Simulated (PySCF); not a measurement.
Gas-phase reaction: 3 BH2Cl + 2 BH → BCl3 + 4 BH2

Method: PySCF energies plus ideal-gas RRHO corrections (1 bar). S°(298 K) at PBE0/def2-TZVP differs from the NASA 1993 table for BH2 (+14 J/mol/K); whether the harmonic model or the table's entry is off was not settled. † marks an energy on the PBE0/def2-TZVP geometry and frequencies; other levels use their own. MP2 and CCSD(T) freeze the core. 6-31G* has spherical d functions here. Open shells (unrestricted): BH2 (multiplicity 2); the rest are closed-shell singlets. B3LYP is the form with VWN-RPA correlation. BH2Cl: computed as isolated molecules; such fragments, hydroxides, amides, oligomers or adducts are transient or little studied in the gas. MP2 isn't extrapolated to the basis-set limit; its ΔH°(298 K) is 157.9 kJ in def2-SVP and 182.7 kJ in def2-TZVPP. CCSD(T) isn't extrapolated to the basis-set limit; its ΔH°(298 K) is 231.6 kJ in def2-SVP and 246.2 kJ in def2-TZVPP. The harmonic model lacks anharmonicity and excited electronic states, which grow with temperature; levels with a mode under 35 cm⁻¹ are left out.

```tsv
level	ΔE electronic, kJ	ΔH°(298 K), kJ	ΔS°(298 K), J/K	ΔG°(600 K), kJ
B3LYP/6-31G*	218	200	19	187
BLYP/def2-TZVP†	217	200	19	186
CCSD(T)/def2-TZVPP†	263	246	19	233
HF/6-31G*	98	79	19	66
M06-2X/def2-TZVP†	220	203	19	189
MP2/def2-SVP†	175	158	19	144
MP2/def2-TZVPP†	200	183	19	169
PBE/def2-TZVP†	183	166	19	153
ωB97X-V/def2-TZVP†	233	216	19	202
```
ΔH° is lowest at HF/6-31G* and highest at CCSD(T)/def2-TZVPP†. No reference value is set beside these.
